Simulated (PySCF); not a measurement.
Gas-phase reaction: SnHCl₃ + 3 HCl ⇌ SnH₄ + 3 Cl₂

Energies from PySCF, thermal terms from the rigid-rotor harmonic-oscillator model, ideal gas at 1 bar. † marks an energy on the PBE0/def2-TZVP geometry and frequencies. CCSD(T) freezes the core. All species are closed-shell singlets. Sn: scalar-relativistic def2 core potential, no spin-orbit coupling. SnHCl₃: computed as isolated molecules; such fragments, hydroxides, amides, oligomers or adducts are transient or little studied in the gas. CCSD(T) isn't extrapolated to the basis-set limit.

PBE/def2-TZVP† gives ΔH°(298 K) = 713 kJ.

**Question.** What do CCSD(T)/def2-TZVPP†, M06-2X/def2-TZVP†, BLYP/def2-TZVP† give?

**Answer.** CCSD(T)/def2-TZVPP†: 779 kJ; M06-2X/def2-TZVP†: 790 kJ; BLYP/def2-TZVP†: 703 kJ. For scale, ΔH°(298 K) is 713 kJ at this level, 755 kJ at ωB97M-V/def2-TZVP†, and runs from 492 to 862 kJ over the 18 levels computed.
